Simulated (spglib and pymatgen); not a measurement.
Space group C2/m (No. 12); a = 10.5006 Å, b = 4.1392 Å, c = 9.9826 Å, α = γ = 90.00°, β = 119.27°

```tsv
atom	site	symmetry	x	y	z
Dy	4i	m	0.0009	0.0000	0.3285
Dy	4i	m	0.1885	0.0000	0.1094
Fe	4i	m	0.2720	0.0000	0.6231
Si	4i	m	0.3448	0.0000	0.4357
Si	4i	m	0.4992	0.0000	0.1260
```

Decompose the zone-centre vibrations into irreducible representations and say which are IR or Raman active.

Point group 2/m, 10 atoms in the primitive cell, 30 modes. Γ = 10Ag + 5Bg + 5Au + 10Bu. Acoustic: Au + 2Bu. IR active: 4Au + 8Bu. Raman active: 10Ag + 5Bg. Silent: none. (Labels as in phonopy's character tables, standard setting.)

The structure is the DFT-relaxed one (GGA, GGA+U or r2SCAN) of Materials Project entry mp-1206589. (spglib and pymatgen; tolerance 0.01 Å.)
